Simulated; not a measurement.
DFT, PBE, plane waves, the program's default PAW files: K3Nb3(BO6)2 (from the phase in space group 157, mp-558828) (B2O12K3Nb3), 20 atoms, spin-polarised from a ferromagnetic start (1 μB on Nb), ending non-magnetic. Basis and mesh were picked for this test and aren't claimed converged.

```
Property                                                           Result
---------------------------------------  --------------------------------
cell                                     8.86, 8.86, 3.98 Å; 90, 90, 120°
task                                                         single point
k mesh                                                              4×4×4
hamiltonian.xc                                                        pbe
kind of files                                                         paw
scf.occupations.method                                        fermi_dirac
scf.occupations.width                                             0.05 eV
output.forces                                                        true
magnetization.spin_polarized                                         true
binding of workers (--pin)                                            off
k-point pools (--kpoint-pools)                                          1
memory maximum (--max-ram)                                           8GiB
accuracy                                                 medium (default)
basis.precision                                            auto (default)
basis.xc_grid                                                 2 (default)
scf.eigensolver.kind                                       auto (default)
scf.convergence.dr2_threshold                             1e-07 (default)
scf.lower_state_search                                    light (default)
k-points after symmetry (for each spin)                                13
bands at the start                                                     94
electrons                                                             144
plane waves at Γ                                                     5287
cutoff (eV)                                                           420
FFT grid                                                         60×60×27
symmetry operations                                                     6
```

Settings of this run: scf.mixing.algorithm = anderson, scf.mixing.preconditioner = auto, scf.mixing.ndim = 1, scf.algorithm = auto; 4 threads.

| iteration | dr2 (eV) | Hψ |
|---|---|---|
| 1 | 1.47e1 | 11257 |
| 2 | 5.87e0 | 4206 |
| 3 | 2.92e0 | 2788 |
| 4 | 1.64e0 | 2467 |
| 5 | 9.39e-1 | 2684 |
| 6 | 5.58e-1 | 2513 |
| 7 | 3.38e-1 | 2582 |
| 8 | 2.10e-1 | 2479 |
| 9 | 1.32e-1 | 2444 |
| 10 | 8.47e-2 | 2459 |
| 11 | 5.49e-2 | 2459 |
| 12 | 3.59e-2 | 2444 |
| 13 | 2.37e-2 | 2459 |
| 14 | 1.58e-2 | 2459 |
| … | … | … |
| 25 | 2.52e-4 | 2444 |
| 26 | 1.76e-4 | 2444 |
| 27 | 1.24e-4 | 2444 |
| 28 | 8.70e-5 | 2444 |
| 29 | 6.14e-5 | 3774 |
| 30 | 4.33e-5 | 2444 |
| 31 | 3.05e-5 | 2444 |
| 32 | 2.16e-5 | 2444 |
| … | … | … |
| 41 | 9.94e-7 | 2444 |
| 42 | 7.09e-7 | 2444 |
| 43 | 5.06e-7 | 2444 |
| 44 | 3.61e-7 | 2444 |
| 45 | 2.58e-7 | 2444 |
| 46 | 1.85e-7 | 2444 |
| 47 | 1.32e-7 | 2444 |
| 48 | 9.45e-8 | 4137 |

It converged after 48 SCF iterations (all cycles of the run, searches included).

**Question.** The cycle is slow. Which setting should be changed?

**Answer.** One answer among several that fit: scf.mixing.ndim = not set (14 SCF iterations (all cycles of the run, searches included)) or scf.mixing.ndim = 16 (14 SCF iterations (all cycles of the run, searches included)) or scf.mixing.ndim = 4 (17 SCF iterations (all cycles of the run, searches included)), all else kept. The first change moves the result by: energy under 0.001 meV/atom, forces (largest component) 0.043 meV/Å, magnetization equal as printed, absolute magnetization under 0.001 μB/atom. Counts are of single runs.

Keys are those of the program.
